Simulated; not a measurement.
# Sc3ZnC antiperovskite: lattice stability ahead of a resistivity run, part 2 of 2

Question: is the lattice of Sc3ZnC antiperovskite stable, and if so, what are its coupling constant and resistivity?

DFT LDA, scalar-relativistic, plane waves, PAW.

So far. Step 2 (Rough relaxation): The largest force is now zero by symmetry and the largest stress component 0.078 GPa. Step 3 (Relaxing cell and atoms): The largest force is now zero by symmetry and the largest stress component 0.018 GPa, small enough for phonons. The relaxed cell has a = 4.407 Å (conventional setting).

The structure was built from a prototype and need not be the compound's stable phase.

### 4. Phonons by linear response: q 2×2×2, k 4×4×4

Couplings are defined for a stable lattice alone, so phonons come first.

File input.yaml:

```yaml
crystal:
  lattice:
    - [4.4068903697, 0.0, 0.0]
    - [0.0, 4.4068903697, 0.0]
    - [0.0, 0.0, 4.4068903697]
  atoms:
    - { symbol: Zn, position: [0.0, 0.0, 0.0] }
    - { symbol: Sc, position: [0.5, 0.5, 0.0] }
    - { symbol: Sc, position: [0.5, 0.0, 0.5] }
    - { symbol: Sc, position: [0.0, 0.5, 0.5] }
    - { symbol: C, position: [0.5, 0.5, 0.5] }
kpoints:
  mp_grid: { grid: [4, 4, 4] }
hamiltonian:
  xc: lda
scf:
  occupations: { method: methfessel_paxton, width: 0.2 }
output:
  eigenvalues: true
phonons:
  method: dfpt
  qmesh: [2, 2, 2]
  temperatures: { t_max: 1000, t_step: 50 }
  qpath:
    path:
      - [[0.0, 0.0, 0.0], [0.0, 0.5, 0.0], [0.5, 0.5, 0.0], [0.0, 0.0, 0.0], [0.5, 0.5, 0.5], [0.0, 0.5, 0.0]]
      - [[0.5, 0.5, 0.5], [0.5, 0.5, 0.0]]
    npoints: 10
```

Launch:

```sh
$ dft run input.yaml --threads 4 --pin off --max-ram 16384MiB --backend cpu --events-out ev --progress --plain --runs-dir out
```

Numbers of over 12 decimals in the logs are rounded to 6 here.

The log of the run:

```text
[...]
Crystal: 5 atoms, lattice volume = 85.585 Å³
Basis set: ecut = 420 eV, 1743 PW (Γ), exchange–correlation on 60×60×60 points (8 copies of the dense FFT grid, shifted against one another)
Bands: 30, of which v1, the nominal top of the filled ones, is band 25 counted from 1 (24 counted from 0)
Symmetry: 48 space group operations
k-points: 10 of 64
[...]
SCF iter   1: F=—  HF=-9758.549963 eV  |F-HF|=—  |Δ(HF+E_count)|=         —  Δρ=7.50e-3  dr2=9.11e-2  ethr=1.77e-3  ⟨swp⟩=4.5  Hψ=1196  notcnv=0
[...]
SCF iter  11: F=-9758.525316 eV  HF=-9758.525316 eV  |F-HF|=1.82e-12  |Δ(HF+E_count)|=  2.00e-11  S|Δr|=    0.00e0  Δρ=6.14e-8  dr2=3.44e-12  ethr=1.00e-12  ⟨swp⟩=5.8  Hψ=1366  notcnv=0
SCF 1 converged in 11 iterations: F = -9758.525316 eV  dr2 = 3.44e-12
[...]
phonons: the bands overlap, so this run is a metal and interpolates without the dipole-dipole term. If the crystal is really an insulator or semiconductor, its LO-TO splitting is missing
NSCF: frozen V_eff on 10 k-points
[...]
DFPT response loops at q = (0, 0, 0) (fractional): preconditioner auto → Kerker (q_TF=auto, 2.486 Å⁻¹) (partly filled bands, converged f_vac=0.000); β = 1.00, the filter's whole step (`scf.mixing.beta` (0.50) is not read by the response loops under this deck's `scf.mixing.preconditioner`; to damp them name `kerker` or `kerker_dos`, under which they read `scf.mixing.beta`, and type it under 1.00, their step now; both keys bind the ground state too); Broyden in place of MSR1
[...]
SCF converged after 11 iterations
Stability not checked: this state was not tested for a lower state beside it, because cold or Methfessel-Paxton smearing, or corrected tetrahedra, fill the levels in a way that the test cannot read (fill_not_monotonic; see scf.lower_state_search)
Free energy (F): -9758.525316 eV
[...]
Internal energy: -9758.489900 eV  (E = F + TS)
E sigma→0 (E₀):  -9758.516462 eV
Entropy (-TS):   -0.035416 eV (-7.083 meV/atom)
Fermi energy:    10.128723 eV
[...]
--- Band table (eV; the first three rows and the last of 10) ---
  k-point 0: bands = [... 21 lower, 9.4085, 10.0457, 10.0457, 10.1731, 10.1731, 10.1731, 13.1202, 13.1202, ... 1 higher]
  k-point 1: bands = [... 21 lower, 9.0717, 9.5849, 10.2127, 10.2127, 10.3102, 10.4993, 12.1782, 12.8358, ... 1 higher]
  k-point 2: bands = [... 21 lower, 8.8433, 8.8433, 10.1135, 10.1135, 10.4780, 11.2039, 12.1344, 12.5469, ... 1 higher]
  k-point 9: bands = [... 21 lower, 6.4310, 10.1303, 10.1303, 10.1303, 11.8387, 11.8387, 11.8387, 11.9607, ... 1 higher]
--- Phonons (Γ-DFPT): 4 representative perturbations + reference (Σ response iterations 12) ---
  ASR residual: 1.775e-5 → 0.000e0 eV/Å²; symmetrization residual: 1.796e-6 eV/Å²
  ASR residual per site (eV/Å²): 1.25e-5 1.77e-5 1.77e-5 1.77e-5 9.35e-6
  Γ frequencies (cm⁻¹): 0.00 0.00 0.00 120.26 120.26 120.26 145.30 145.30 145.30 279.86 279.86 279.86 408.70 408.70 408.70
--- Phonons (arbitrary-q DFPT): 4 irreducible q on the 2×2×2 mesh ---
  q = [0.0000, 0.0000, 0.0000] (star 1, of the zone-centre solve; hermiticity 3.12e-7, symmetrization 2.24e-12): -0.00 -0.00 0.00 120.26 120.26 120.26 145.30 145.30 145.30 279.86 279.86 279.86 408.70 408.70 408.70
  q = [0.0000, 0.0000, -0.5000] (star 3, 9 solved perturbations in 216 linear systems a pass and spin channel, the states on 27 of 64 k-point pairs; hermiticity 2.51e-7, symmetrization 2.04e-13): 95.80 95.80 108.99 119.90 119.90 138.82 139.18 158.96 158.96 237.85 237.85 323.37 428.11 428.11 545.46
[...]
sum rule: each row above includes the acoustic sum rule's correction from the zone centre's row sums; it moved no ω² by more than (0.46 cm⁻¹)²
  mesh force constants: q→R imaginary residual 2.88e-18; ASR residual 1.775e-5 → 0.000e0 eV/Å²; symmetrization residual 1.776e-14 eV/Å²
  interpolated dispersion: 62 rows × 15 modes
  density of states and harmonic sums: on the 14×14×14 q-mesh, interpolated from the force constants of a 2×2×2 supercell (no non-analytic term)
  largest difference from the sums on the solved wave vectors: F 1.75e-1 eV, S 2.34e-4 and C_V 6.13e-5 eV/K
  zero-point energy: 0.210031 eV/cell   skipped modes (ω ≤ 0): 70, of them read as no rigid motion or as one in doubt: 67 (4.351e-1 modes/cell left out, lowest -94.16 cm⁻¹)   left out of the sums: 2.91e-2 of the cell's modes: C_V's classical limit lies that fraction below 3 k_B per atom; for a crystal, a wire or a layer, F and S can be off by more, and a phonons.interpolated_qmesh denser along its periods is the remedy for the sampling
```

It took 59 s on 4 threads of Arm Neoverse V1, shared host; peak memory 0.59 GiB.

Numbers from this step:

* share of imaginary modes in the plain interpolation between solved wavevectors: 0.0291
* highest frequency, solved or plainly interpolated: 545.5 cm⁻¹

Solved on the 2×2×2 mesh alone; all other wavevectors are interpolated. The phonon branches at the labelled points (cm⁻¹):

| point | branch 1 | branch 2 | branch 3 | branch 4 | branch 12 | branch 13 | branch 14 | branch 15 |
| --- | --- | --- | --- | --- | --- | --- | --- | --- |
| Γ | 0 | 0 | 0 | 120 | 280 | 409 | 409 | 409 |
| halfway | 70 | 70 | 90 | 117 | 300 | 418 | 418 | 479 |
| X | 96 | 96 | 109 | 120 | 323 | 428 | 428 | 546 |
| halfway | 60 | 97 | 101 | 106 | 335 | 436 | 484 | 542 |
| M | -55 | 99 | 105 | 105 | 358 | 444 | 538 | 538 |
| halfway | 74 | 90 | 101 | 105 | 311 | 427 | 481 | 482 |
| Γ | 0 | 0 | 0 | 120 | 280 | 409 | 409 | 409 |
| halfway | 76 | 76 | 87 | 100 | 330 | 484 | 484 | 487 |
| R | -94 | -94 | -94 | 97 | 416 | 540 | 540 | 540 |
| halfway | 44 | 45 | 80 | 98 | 357 | 487 | 490 | 541 |
| X | 96 | 96 | 109 | 120 | 323 | 428 | 428 | 546 |
| jump to R | -94 | -94 | -94 | 97 | 416 | 540 | 540 | 540 |
| halfway | -77 | 16 | 16 | 98 | 384 | 493 | 539 | 539 |
| M | -55 | 99 | 105 | 105 | 358 | 444 | 538 | 538 |

Lowest modes at the softest wavevector of the mesh. The modes at q = (0.500, 0.500, 0.500) (shares of kinetic energy by element, %) (negative means imaginary):

```
mode  frequency (cm⁻¹)  Zn %  Sc %  C %
   1             -94.2     0   100    0
   2             -94.2     0   100    0
   3             -94.2     0   100    0
   4              96.7   100     0    0
   5              96.7   100     0    0
   6              96.7   100     0    0
```

Displacements in mode 2 (-94.2 cm⁻¹), the largest set to 1, in the home cell:
```
Zn1  0.00  0.00  0.00
Sc2 -1.00  0.11  0.00
Sc3  0.07  0.00 -0.11
Sc4  0.00 -0.07  1.00
C5   0.00  0.00  0.00
```

Displacements in mode 5 (96.7 cm⁻¹), the largest set to 1, in the home cell:
```
Zn1  1.00 -0.21  0.08
Sc2  0.01 -0.06  0.00
Sc3  0.00  0.00 -0.06
Sc4  0.00  0.00  0.01
C5   0.00  0.00  0.00
```

Among the solved wavevectors the lowest mode, translations apart, is -94.2 cm⁻¹, imaginary.

### 5. Phonons by linear response: q 2×2×2, k 6×6×6

An imaginary mode on so few k-points may come from the sampling, so the phonons are repeated with another k mesh.

Changes to input.yaml since step 4:

```diff
@@ -12,3 +12,3 @@
 kpoints:
-  mp_grid: { grid: [4, 4, 4] }
+  mp_grid: { grid: [6, 6, 6] }
 hamiltonian:
```

The mesh is denser.

The log of the run:

```text
[...]
Crystal: 5 atoms, lattice volume = 85.585 Å³
Basis set: ecut = 420 eV, 1743 PW (Γ), exchange–correlation on 60×60×60 points (8 copies of the dense FFT grid, shifted against one another)
Bands: 30, of which v1, the nominal top of the filled ones, is band 25 counted from 1 (24 counted from 0)
Symmetry: 48 space group operations
k-points: 20 of 216
[...]
SCF iter   1: F=—  HF=-9758.531880 eV  |F-HF|=—  |Δ(HF+E_count)|=         —  Δρ=7.22e-3  dr2=8.70e-2  ethr=1.77e-3  ⟨swp⟩=4.8  Hψ=2405  notcnv=0
[...]
SCF iter  11: F=-9758.508927 eV  HF=-9758.508927 eV  |F-HF|=3.64e-12  |Δ(HF+E_count)|=  1.64e-11  S|Δr|=    0.00e0  Δρ=8.72e-8  dr2=8.09e-12  ethr=1.00e-12  ⟨swp⟩=6.5  Hψ=2703  notcnv=0
SCF 1 converged in 11 iterations: F = -9758.508927 eV  dr2 = 8.09e-12
[...]
SCF converged after 11 iterations
[...]
Free energy (F): -9758.508927 eV
[...]
Internal energy: -9758.469747 eV  (E = F + TS)
E sigma→0 (E₀):  -9758.499132 eV
Entropy (-TS):   -0.039180 eV (-7.836 meV/atom)
Fermi energy:    10.111503 eV
[...]
--- Band table (eV; the first three rows and the last of 20) ---
  k-point 0: bands = [... 21 lower, 9.4044, 10.0478, 10.0478, 10.1781, 10.1781, 10.1781, 13.1264, 13.1264, ... 1 higher]
  k-point 1: bands = [... 21 lower, 9.2146, 9.9710, 10.2266, 10.2266, 10.2437, 10.2575, 12.4781, 12.8503, ... 1 higher]
  k-point 2: bands = [... 21 lower, 8.9472, 9.0144, 10.1744, 10.1744, 10.3944, 10.8003, 12.1056, 12.7063, ... 1 higher]
  k-point 19: bands = [... 21 lower, 6.4295, 10.1289, 10.1289, 10.1289, 11.8415, 11.8415, 11.8415, 11.9663, ... 1 higher]
[...]
ASR residual: 9.476e-5 → 0.000e0 eV/Å²; symmetrization residual: 2.021e-6 eV/Å²
  ASR residual per site (eV/Å²): 2.01e-6 1.86e-5 1.86e-5 1.86e-5 9.48e-5
[...]
--- Phonons (arbitrary-q DFPT): 4 irreducible q on the 2×2×2 mesh ---
[...]
interpolated dispersion: 62 rows × 15 modes
[...]
```

The job ended after 1.9 min (4 threads; peak memory 0.8 GiB).

This step gave:

```yaml
share_of_imaginary_modes_in_the_plain_interpolation_between_solved_wavevectors: 0.0284
highest_frequency_solved_or_plainly_interpolated: 539.4 cm⁻¹
```

Solved on the 2×2×2 mesh alone; all other wavevectors are interpolated. The phonon branches at the labelled points (cm⁻¹):

| point | branch 1 | branch 2 | branch 3 | branch 4 | branch 12 | branch 13 | branch 14 | branch 15 |
| --- | --- | --- | --- | --- | --- | --- | --- | --- |
| Γ | 0 | 0 | 0 | 115 | 278 | 408 | 408 | 408 |
| halfway | 68 | 68 | 91 | 112 | 296 | 419 | 419 | 469 |
| X | 91 | 91 | 108 | 119 | 322 | 430 | 430 | 527 |
| halfway | 57 | 91 | 96 | 104 | 333 | 442 | 485 | 533 |
| M | -56 | 91 | 101 | 101 | 355 | 455 | 539 | 539 |
| halfway | 78 | 86 | 98 | 100 | 307 | 431 | 476 | 478 |
| Γ | 0 | 0 | 0 | 115 | 278 | 408 | 408 | 408 |
| halfway | 79 | 79 | 85 | 96 | 327 | 483 | 483 | 486 |
| R | -93 | -93 | -93 | 93 | 414 | 536 | 536 | 536 |
| halfway | 40 | 49 | 83 | 94 | 354 | 489 | 492 | 535 |
| X | 91 | 91 | 108 | 119 | 322 | 430 | 430 | 527 |
| jump to R | -93 | -93 | -93 | 93 | 414 | 536 | 536 | 536 |
| halfway | -77 | 27 | 27 | 92 | 382 | 495 | 538 | 538 |
| M | -56 | 91 | 101 | 101 | 355 | 455 | 539 | 539 |

Lowest modes at the softest wavevector of the mesh. Modes at q = (0.500, 0.500, 0.500), with each element's share of the kinetic energy (negative means imaginary):

```
mode  frequency (cm⁻¹)  Zn %  Sc %  C %
   1             -92.8     0   100    0
   2             -92.8     0   100    0
   3             -92.8     0   100    0
   4              93.3    99     1    0
   5              93.3    99     1    0
   6              93.3    99     1    0
```

The modes has structure finer than the step of the table below, so its rows give means over 20 cm⁻¹, whole bins alone (the curve runs from -99.9 to 564 cm⁻¹). Peaks (cm⁻¹: height): C 438.6: 0.0234, 505.4: 0.0257, 526.2: 0.0397; Sc -49.8: 0.00814, 92.1: 0.0305, 117.2: 0.0562, 158.9: 0.0434, 267.4: 0.0595, 325.9: 0.0154; Zn 96.3: 0.147.

Phonopy on the run's constants, 13x13x13 mesh, Gaussian sigma 4.7 cm⁻¹. The modes by wavenumber; means over each step; values in 1/cm⁻¹/cell:

```csv
wavenumber (cm⁻¹),C,Sc,Zn
-80,0,0.00421,0
-60,0,0.00650,0
-40,0,0.00683,0
-20,0,0.00326,5.5e-7
0,2.1e-6,0.00103,2.2e-5
20,2.0e-5,0.00322,1.3e-4
40,8.7e-5,0.00735,7.1e-4
60,2.1e-4,0.0164,0.00290
80,3.6e-4,0.0213,0.0340
100,2.8e-4,0.0265,0.0988
120,6.8e-4,0.0482,0.0118
140,3.6e-4,0.0332,9.9e-4
160,2.6e-4,0.0411,1.3e-4
180,1.1e-4,0.0366,5.0e-5
200,2.9e-5,0.0323,7.3e-5
220,6.9e-4,0.0134,4.1e-5
240,0.00269,0.0227,3.5e-5
260,0.00263,0.0448,1.7e-4
280,7.0e-4,0.0245,7.3e-5
300,3.7e-4,0.00699,2.0e-5
320,4.9e-4,0.0135,3.0e-5
340,4.6e-4,0.0121,4.2e-6
360,3.0e-4,0.00751,0
380,1.4e-4,0.00344,0
400,7.6e-4,0.00175,0
420,0.0103,0.00187,7.2e-6
440,0.0222,0.00362,1.0e-5
460,0.0198,0.00263,1.0e-5
480,0.0178,0.00147,1.4e-5
500,0.0201,8.1e-4,2.2e-5
520,0.0283,3.9e-4,2.6e-5
540,0.0198,6.2e-5,2.2e-5
```

No LO-TO term; unit eigenvectors of the mass-weighted matrix. Modes at Γ, with each element's share of the kinetic energy:

```csv
mode,frequency (cm⁻¹),symmetry,Zn %,Sc %,C %
1,0.0,T1u,31,64,6
2,0.0,T1u,31,64,6
3,0.0,T1u,31,64,6
4,114.7,T1u,69,30,1
5,114.7,T1u,69,30,1
6,114.7,T1u,69,30,1
7,139.1,T2u,0,100,0
8,139.1,T2u,0,100,0
9,139.1,T2u,0,100,0
10,277.5,T1u,0,94,6
11,277.5,T1u,0,94,6
12,277.5,T1u,0,94,6
13,407.6,T1u,0,13,87
14,407.6,T1u,0,13,87
15,407.6,T1u,0,13,87
```

Displacements in mode 6 (114.7 cm⁻¹), the largest set to 1:
```
Zn1  1.00 -0.33  0.07
Sc2 -0.49  0.16 -0.03
Sc3 -0.49  0.13 -0.03
Sc4 -0.39  0.16 -0.03
C5  -0.30  0.10 -0.02
```

Displacements in mode 14 (407.6 cm⁻¹), the largest set to 1:
```
Zn1 -0.01  0.00  0.00
Sc2 -0.03  0.00  0.00
Sc3 -0.03  0.00  0.00
Sc4 -0.20  0.00  0.00
C5   1.00  0.00  0.00
```

Among the solved wavevectors the lowest mode, translations apart, is -92.8 cm⁻¹, imaginary.

### 6. What came out

```json
{
 "phonon run of the rows without a label of their own": "LDA, q 2×2×2, k 6×6×6",
 "softest mode on the q mesh": "-92.8 cm⁻¹ at q = (0.5, 0.5, 0.5)",
 "highest frequency, solved or plainly interpolated": "539 cm⁻¹"
}
```

**Reading.** The lattice is dynamically unstable at this level: a mode at q = (0.5, 0.5, 0.5) is imaginary, 92.8i cm⁻¹, so no harmonic coupling constant or resistivity is defined for this structure. These meshes are coarse, and single modes of a metal can move by tens of cm⁻¹ with the k mesh. The phonon runs are not spin-polarised. The structure was built by hand as an ordered model, and its stability against other phases was not tested.

[Logs are printed without paths, hosts, clocks, repeated set-up lines and the standing remarks that a program may print on its own settings, such as how far it seeks lower states.]

[Hosts, paths, dates, database ids (printed as entryN), source tags and the programs' standing remarks are cut or masked in the printed files.]
